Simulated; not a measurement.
C2H2 (SMILES [C]=C), charge 0, multiplicity 1, relaxed at each level with the program; harmonic frequencies from differences of analytic forces, average atomic masses, frozen cores.

```
level              harmonic frequencies (cm⁻¹)  ZPE (eV)  cost over HF/def2-TZVPP (rough)
-----------------  ---------------------------  --------  -------------------------------
HF/def2-TZVPP      529 913 1354 1821 3274 3363     0.698                               ×1
PBE/def2-TZVPP     222 695 1153 1670 3050 3126     0.615                               ×2
r2SCAN/def2-TZVPP  256 729 1197 1713 3117 3199     0.633                               ×1
B3LYP/def2-TZVPP   354 759 1219 1715 3119 3196     0.642                               ×1
PBE0/def2-TZVPP    281 751 1203 1728 3137 3222     0.640                               ×1
CCSD(T)/cc-pVTZ    339 746 1227 1662 3130 3221     0.640                              ×10
```

Measured: fundamentals as far as tabulated 3025, 1635, 1165 cm⁻¹ [NIST CCCBDB]. Measured modes stand in the spectroscopists' order.

Doubts at one or more of the structures used: a restricted determinant that unrestricted orbitals would lower (CCSD(T)/cc-pVTZ).
